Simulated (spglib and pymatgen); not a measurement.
```cif
data_Li4Sn8Tb4
_chemical_formula_sum 'Li4 Tb4 Sn8'
_space_group_name_H-M_alt 'Cmcm'
_space_group_IT_number 63
_space_group_name_Hall '-C 2c 2'
_cell_length_a 4.35114
_cell_length_b 19.09842
_cell_length_c 4.53372
_cell_angle_alpha 90.000
_cell_angle_beta 90.000
_cell_angle_gamma 90.000
loop_
_atom_site_label
_atom_site_type_symbol
_atom_site_symmetry_multiplicity
_atom_site_Wyckoff_symbol
_atom_site_fract_x
_atom_site_fract_y
_atom_site_fract_z
_atom_site_occupancy
Li1 Li 4 c 0.00000 0.17336 0.75000 1
Tb1 Tb 4 c 0.00000 0.60608 0.25000 1
Sn1 Sn 4 c 0.00000 0.04366 0.75000 1
Sn2 Sn 4 c 0.00000 0.24759 0.25000 1
```

**Question.** Compute the powder pattern for neutron radiation (λ = 1.5401 Å).

**Answer.** Simulated powder pattern, neutron, λ = 1.5401 Å (kinematic, ideal powder, no thermal factors, coherent scattering alone; the 30 strongest lines at most, above 1 %, up to 2θ = 90°):

```json
[
 {"2θ (°)": "21.67", "I/Imax (%)": "11", "hkl": "(021)"},
 {"2θ (°)": "24.76", "I/Imax (%)": "20", "hkl": "(130)"},
 {"2θ (°)": "28.00", "I/Imax (%)": "18", "hkl": "(060)"},
 {"2θ (°)": "31.12", "I/Imax (%)": "9.7", "hkl": "(150)"},
 {"2θ (°)": "31.75", "I/Imax (%)": "100", "hkl": "(131)"},
 {"2θ (°)": "34.39", "I/Imax (%)": "16", "hkl": "(061)"},
 {"2θ (°)": "39.72", "I/Imax (%)": "17", "hkl": "(002)"},
 {"2θ (°)": "41.46", "I/Imax (%)": "16", "hkl": "(200)"},
 {"2θ (°)": "42.76", "I/Imax (%)": "10", "hkl": "(081)"},
 {"2θ (°)": "47.37", "I/Imax (%)": "12", "hkl": "(132)"},
 {"2θ (°)": "47.62", "I/Imax (%)": "6.7", "hkl": "(190)"},
 {"2θ (°)": "49.30", "I/Imax (%)": "13", "hkl": "(062)"},
 {"2θ (°)": "50.77", "I/Imax (%)": "12", "hkl": "(260)"},
 {"2θ (°)": "51.30", "I/Imax (%)": "8.0", "hkl": "(152)"},
 {"2θ (°)": "54.92", "I/Imax (%)": "14", "hkl": "(261)"},
 {"2θ (°)": "57.05", "I/Imax (%)": "8.9", "hkl": "(1 11 0)"},
 {"2θ (°)": "58.76", "I/Imax (%)": "18", "hkl": "(202)"},
 {"2θ (°)": "60.91", "I/Imax (%)": "21", "hkl": "(1 11 1)"},
 {"2θ (°)": "61.08", "I/Imax (%)": "12", "hkl": "(281)"},
 {"2θ (°)": "63.69", "I/Imax (%)": "8.4", "hkl": "(192)"},
 {"2θ (°)": "66.32", "I/Imax (%)": "16", "hkl": "(262)"},
 {"2θ (°)": "67.12", "I/Imax (%)": "28", "hkl": "(133)"},
 {"2θ (°)": "68.73", "I/Imax (%)": "5.9", "hkl": "(0 14 0)"},
 {"2θ (°)": "69.56", "I/Imax (%)": "27", "hkl": "(331)"},
 {"2θ (°)": "71.75", "I/Imax (%)": "13", "hkl": "(1 11 2)"},
 {"2θ (°)": "82.42", "I/Imax (%)": "9.5", "hkl": "(0 14 2)"},
 {"2θ (°)": "83.51", "I/Imax (%)": "8.0", "hkl": "(263)"},
 {"2θ (°)": "83.56", "I/Imax (%)": "9.4", "hkl": "(2 14 0)"},
 {"2θ (°)": "88.59", "I/Imax (%)": "14", "hkl": "(1 11 3)"},
 {"2θ (°)": "88.74", "I/Imax (%)": "7.3", "hkl": "(283)"}
]
```

Structure: Materials Project mp-1078515, relaxed with DFT. By spglib and pymatgen, symprec 0.01 Å.
